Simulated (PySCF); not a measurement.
Gas-phase reaction: C2H2 (acetylene) = 2 CH

Method: PySCF energies (xtb for GFN2) plus ideal-gas RRHO corrections (1 bar). Table values come from the NASA 1993 polynomials. † marks an energy on the PBE0/def2-TZVP geometry and frequencies; other levels use their own. Open shells (unrestricted): CH (multiplicity 2); the rest are closed-shell singlets. GFN2 has no spin-polarisation term. Spin-orbit splitting is ignored; it lowers the true energy and changes the entropy of CH. The table's entry may be an old estimate for CH (not checked at source). Warning, spin contamination: CH (PBE0/def2-SVP†).

PBE0/def2-SVP† gives ΔH°(298 K) = 977.4 kJ.

What does GFN2-xTB give, and where does the table lie?

GFN2-xTB: 1138.9 kJ. Table: 966.5 kJ.
